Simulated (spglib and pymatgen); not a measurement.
Space group P4/mbm (No. 127); a = 9.4543 Å, b = 9.4543 Å, c = 3.1004 Å, α = 90.00°, β = 90.00°, γ = 90.00°

```csv
atom,site,symmetry,x,y,z
Sc,4g,m.2m,0.1748,0.3252,0.0000
Sc,2a,4/m..,0.0000,0.0000,0.0000
B,4g,m.2m,0.3766,0.1234,0.0000
Rh,8j,m..,0.2232,0.0715,0.5000
Rh,2c,m.mm,0.0000,0.5000,0.5000
```

How many optical modes are there at Γ, of which symmetry, and which show in IR and Raman spectra?

Point group 4/mmm, 20 atoms in the primitive cell, 60 modes. Γ = 4A1g + 4A2g + 4B1g + 4B2g + 4Eg + 2A1u + 5A2u + 4B1u + B2u + 12Eu. Acoustic: A2u + Eu. IR active: 4A2u + 11Eu. Raman active: 4A1g + 4B1g + 4B2g + 4Eg. Silent: 4A2g + 2A1u + 4B1u + B2u. (Labels as in phonopy's character tables, standard setting.)

The structure is the DFT-relaxed one (GGA, GGA+U or r2SCAN) of Materials Project entry mp-542020. Analysis: spglib and pymatgen, 0.01 Å.
